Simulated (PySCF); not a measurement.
Ligands exchanged one at a time, Ge Br-OCH3. Isolated molecules, 0 K electronic values unless said otherwise. One relaxed conformer stands for each flexible species; it need not be the lowest. Strings in code marks are SMILES.

Calculation: ωB97X-D3(BJ)/def2-TZVP // PBE0-D3(BJ)/def2-SVP (PySCF). Delta-SCF ions had no search for a lower state. Excitations are Tamm–Dancoff values on a coarser integration grid. The basis has no diffuse functions, so Rydberg states are missing or too high.

| species | HOMO–LUMO gap (eV) | T1 excitation (TDA) (eV) | vertical ionisation energy (Delta-SCF) (eV) | S1–T1 gap (TDA) (eV) |
|---|---|---|---|---|
| 1 of 4 Br replaced by OCH3 (`C[O][Ge]([Br])([Br])[Br]` (C–O–Ge–Br torsion 60°)) | 10.85 | 5.24 | 11.07 | 0.45 |
| 2 of 4 Br replaced by OCH3 (`C[O][Ge]([Br])([Br])[O]C` (C–O–Ge–Br torsion -179°, Br–Ge–O–C torsion 63°)) | 11.58 | 5.71 | – | 0.52 |
| 3 of 4 Br replaced by OCH3 | 12.50 | 6.46 | 10.73 | 0.52 |
| 4 of 4 Br replaced by OCH3 (`C[O][Ge]([O]C)([O]C)[O]C`) | 13.01 | 7.07 | 10.41 | 0.52 |
